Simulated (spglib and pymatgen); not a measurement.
**Mg8BPt4: one structure**

A powder of Mg₈BPt₄ is cubic.

Simulated powder pattern, Cu Kα1, λ = 1.54056 Å (kinematic, ideal powder, no thermal factors, no anomalous dispersion; the 18 strongest lines at most, above 1 %, up to 2θ = 90°):

| 2θ (°) | I/Imax (%) |
|---|---|
| 12.51 | 44 |
| 25.17 | 100 |
| 29.15 | 41 |
| 31.83 | 14 |
| 38.16 | 82 |
| 41.69 | 44 |
| 43.70 | 8.8 |
| 44.35 | 13 |
| 49.32 | 16 |
| 53.39 | 24 |
| 57.79 | 26 |
| 61.98 | 9.8 |
| 64.52 | 12 |
| 66.02 | 10.0 |
| 70.41 | 18 |
| 73.75 | 7.9 |
| 77.50 | 9.0 |
| 81.19 | 20 |

Task: Index the lines and give the lattice centring and cell parameters.

Result: With 1/d² = (h² + k² + l²)/a², the values of sin²θ stand in the ratios 3 : 12 : 16 : 19 : 27 : 32 : 35 : 36 : 44 : 51 : 59 : 67 : 72 : 75 : 84 : 91 : 99 : 107. Centring F, a = b = c = 12.245 Å, α = β = γ = 90.00°. Lines: 12.51° (111), 25.17° (222), 29.15° (400), 31.83° (331), 38.16° (511)+(333), 41.69° (440), 43.70° (531), 44.35° (442), 49.32° (622), 53.39° (551)+(711), 57.79° (731)+(553), 61.98° (733), 64.52° (660)+(822), 66.02° (555)+(751), 70.41° (842), 73.75° (931), 77.50° (933)+(755), 81.19° (951)+(773). The structure behind the pattern has space group Fd-3m, origin choice 1 (No. 227); the lines alone need not fix it.

Structure: Materials Project mp-568681, relaxed with DFT. (spglib and pymatgen; tolerance 0.01 Å.)
